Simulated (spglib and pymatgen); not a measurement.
```yaml
crystal:
  lattice:
    - [7.37584, 0.00000, 0.00000]
    - [-3.68792, 6.38766, 0.00000]
    - [0.00000, 0.00000, 5.56870]
  atoms:
    - { symbol: Ca, position: [0.17632, 0.35264, 0.25000] }
    - { symbol: Ca, position: [0.82368, 0.64736, 0.75000] }
    - { symbol: Ca, position: [0.82368, 0.17632, 0.75000] }
    - { symbol: Ca, position: [0.17632, 0.82368, 0.25000] }
    - { symbol: Ca, position: [0.64736, 0.82368, 0.25000] }
    - { symbol: Ca, position: [0.35264, 0.17632, 0.75000] }
    - { symbol: Tl, position: [0.33333, 0.66667, 0.75000] }
    - { symbol: Tl, position: [0.66667, 0.33333, 0.25000] }
```

Question: Give the reciprocal lattice vectors (with 2π) and the volume of the Brillouin zone.

Answer: rows in 1/Å:
```
0.8519  0.4918  0.0000
0.0000  0.9836  0.0000
0.0000  0.0000  1.1283
```

Zone volume 0.9454 Å⁻³.

Question: Reduce the Γ-centred 5×5×6 Monkhorst–Pack mesh by symmetry and time reversal: how many points are left?

Answer: 20 of 150.

Structure: Materials Project mp-984744, relaxed with DFT. By spglib and pymatgen, symprec 0.01 Å.
